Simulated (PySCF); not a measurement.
Gas-phase reaction: 3 GaCl2NH2 ⇌ 2 GaH3 + 3 N + 3 Cl + GaCl3

Energies from PySCF, thermal terms from the rigid-rotor harmonic-oscillator model, ideal gas at 1 bar. † marks an energy on the PBE0/def2-TZVP geometry and frequencies; other levels use their own. MP2 and CCSD(T) freeze the core. 6-31G* has spherical d functions here. Open shells (unrestricted): N (multiplicity 4), Cl (multiplicity 2); the rest are closed-shell singlets. Spin-orbit splitting is ignored; it lowers the true energy and changes the entropy of Cl. B3LYP is the form with VWN-RPA correlation. Ga: all electrons, no relativistic terms. GaCl2NH2, GaH3: computed as isolated molecules; such fragments, hydroxides, amides, oligomers or adducts are transient or little studied in the gas. MP2 isn't extrapolated to the basis-set limit. CCSD(T) isn't extrapolated to the basis-set limit. Warning, point group unlike the PBE0 one: GaCl2NH2 (B3LYP/6-31G*, PBE/def2-SVP).

```
level                ΔH°(298 K), kJ
-------------------  --------------
B3LYP/6-31G*                      ?
B3LYP/def2-TZVP†                  ?
CCSD(T)/def2-SVP†              2371
CCSD(T)/def2-TZVPP†            2529
MP2/def2-SVP†                  2504
PBE/def2-SVP                   2753
PBE0/def2-SVP†                 2638
LDA/def2-TZVP†                    ?
ωB97M-V/def2-TZVP†                ?
ωB97X-V/def2-TZVP†             2653
```

Q: Some entries are withheld; supply them.

A: 
- B3LYP/6-31G*, ΔH°(298 K), kJ: 2474
- B3LYP/def2-TZVP†, ΔH°(298 K), kJ: 2571
- LDA/def2-TZVP†, ΔH°(298 K), kJ: 3159
- ωB97M-V/def2-TZVP†, ΔH°(298 K), kJ: 2652
